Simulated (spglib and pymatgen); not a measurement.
# KFe₂S₃ in Cmcm

```cif
data_Fe8K4S12
_chemical_formula_sum 'K4 Fe8 S12'
_space_group_name_H-M_alt 'Cmcm'
_space_group_IT_number 63
_space_group_name_Hall '-C 2c 2'
_cell_length_a 9.10891
_cell_length_b 10.76237
_cell_length_c 5.26064
_cell_angle_alpha 90.000
_cell_angle_beta 90.000
_cell_angle_gamma 90.000
loop_
_atom_site_label
_atom_site_type_symbol
_atom_site_symmetry_multiplicity
_atom_site_Wyckoff_symbol
_atom_site_fract_x
_atom_site_fract_y
_atom_site_fract_z
_atom_site_occupancy
K1 K 4 c 0.00000 0.66738 0.25000 1
Fe1 Fe 8 e 0.13626 0.00000 0.00000 1
S1 S 8 g 0.22081 0.39336 0.25000 1
S2 S 4 c 0.00000 0.12920 0.25000 1
```

### Question
How many optical modes are there at Γ, of which symmetry, and which show in IR and Raman spectra?

### Answer
Point group mmm, 12 atoms in the primitive cell, 36 modes. Γ = 5Ag + 6B1g + 3B2g + 4B3g + 2Au + 5B1u + 6B2u + 5B3u. Acoustic: B1u + B2u + B3u. IR active: 4B1u + 5B2u + 4B3u. Raman active: 5Ag + 6B1g + 3B2g + 4B3g. Silent: 2Au. (Labels as in phonopy's character tables, standard setting.)

Coordinates from mp-22035 of the Materials Project (computed, not measured). Worked out with spglib and pymatgen to 0.01 Å.
